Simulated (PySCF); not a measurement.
Gas-phase reaction: 3 TiCl₄ + 4 H + Ti(NH₂)₄ + 2 Cl₂ ⇌ 4 TiCl₄.NH₃

Energies from PySCF, thermal terms from the rigid-rotor harmonic-oscillator model, ideal gas at 1 bar. † marks an energy on the PBE0/def2-TZVP geometry and frequencies; other levels use their own. CCSD(T) freezes the core. 6-31G* has spherical d functions here. Open shells (unrestricted): H (multiplicity 2); the rest are closed-shell singlets. Adducts (TiCl₄.NH₃) have no counterpoise correction, and HF, PBE, BLYP, B3LYP and PBE0 lack dispersion. Ti(NH₂)₄, TiCl₄.NH₃: computed as isolated molecules; such fragments, hydroxides, amides, oligomers or adducts are transient or little studied in the gas. CCSD(T) isn't extrapolated to the basis-set limit. The harmonic model lacks anharmonicity and excited electronic states, which grow with temperature; levels with a mode under 35 cm⁻¹ are left out. Soft modes under 120 cm⁻¹ make the harmonic entropy rough for TiCl₄, TiCl₄.NH₃. Warning, large T1 diagnostic: Ti(NH₂)₄, TiCl₄, TiCl₄.NH₃ (CCSD(T)/def2-SVP†).

```json
[
 {"level": "CCSD(T)/def2-SVP†", "ΔE electronic, kJ": "-2009", "ΔH°(298 K), kJ": "-1873", "ΔS°(298 K), J/K": "-705", "ΔG°(2000 K), kJ": "-406"},
 {"level": "HF/6-31G*", "ΔE electronic, kJ": "-1794", "ΔH°(298 K), kJ": "-1642", "ΔS°(298 K), J/K": "-719", "ΔG°(2000 K), kJ": "-133"},
 {"level": "PBE/def2-TZVP†", "ΔE electronic, kJ": "-1827", "ΔH°(298 K), kJ": "-1692", "ΔS°(298 K), J/K": "-705", "ΔG°(2000 K), kJ": "-224"},
 {"level": "PBE0/def2-SVP†", "ΔE electronic, kJ": "-1979", "ΔH°(298 K), kJ": "-1844", "ΔS°(298 K), J/K": "-705", "ΔG°(2000 K), kJ": "-376"},
 {"level": "LDA/def2-TZVP†", "ΔE electronic, kJ": "-2046", "ΔH°(298 K), kJ": "-1910", "ΔS°(298 K), J/K": "-705", "ΔG°(2000 K), kJ": "-443"},
 {"level": "ωB97X-V/def2-TZVP†", "ΔE electronic, kJ": "-1916", "ΔH°(298 K), kJ": "-1780", "ΔS°(298 K), J/K": "-705", "ΔG°(2000 K), kJ": "-312"}
]
```
ΔH° is lowest at LDA/def2-TZVP† and highest at HF/6-31G*. No reference value is set beside these.
